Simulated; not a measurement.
cyanogen (C2N2), singlet, geometry from GFN2-xTB; B3LYP/cc-pVDZ.

Input for the program:
Input for the program:
```yaml
crystal:
  periodic: [false, false, false]
  atoms:
    - {symbol: N, position_ang: [-0.00000000, -0.00000000, -1.83510915]}
    - {symbol: C, position_ang: [-0.00000000, -0.00000000, -0.68909940]}
    - {symbol: C, position_ang: [0.00000000, 0.00000000, 0.68909940]}
    - {symbol: N, position_ang: [0.00000000, 0.00000000, 1.83510915]}
basis:
  gaussian:
    orbitals: cc-pVDZ
hamiltonian:
  xc: b3lyp
```

What the program printed (banner, timings and long lists left out):

```
Functional definition: B3LYP
542 factors; integrals over basis functions are off by at most 8.2e-4 eV
mean field evaluation 1: about -5048.4903 eV, gradient 4.2e1 eV
mean field evaluation 2: about -5038.5714 eV, gradient 8.2e1 eV
mean field evaluation 4: about -5052.2568 eV, gradient 1.1e0 eV
mean field evaluation 8: about -5052.2569 eV, gradient 7.3e-4 eV
mean field -5052.25692157 eV, -185.6670173249 hartree, gradient 1.3e-6 eV, S^2 0.000000; 0 other end points of the search recorded, 0 dependent functions left out
reference -5052.25707163 eV, -185.6670228395 hartree; 13, 13 occupied and 43, 43 virtual orbitals, 542 factors
Total energy: -5052.25707163 eV, -185.6670228395 hartree
```
